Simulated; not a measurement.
C2H6As, SMILES C[As]C, multiplicity 2.

Geometry: B3LYP-D3(BJ)/def2-SVP. The isomer is the one that the SMILES or the coordinates give; other isomers of the formula were not compared.

Two levels are set side by side: PBE/def2-SVPD and PBE0/def2-SVPD. Energy differences of separate SCF runs at the same geometry; the states with an electron removed or added have multiplicity 1 and 1. Differences are taken from unrounded values.

| quantity | PBE0 | PBE | PBE minus PBE0 |
|---|---|---|---|
| vertical ionisation energy (eV) | 8.08 | 7.92 | -0.15 |

On these quantities the two levels nearly agree.
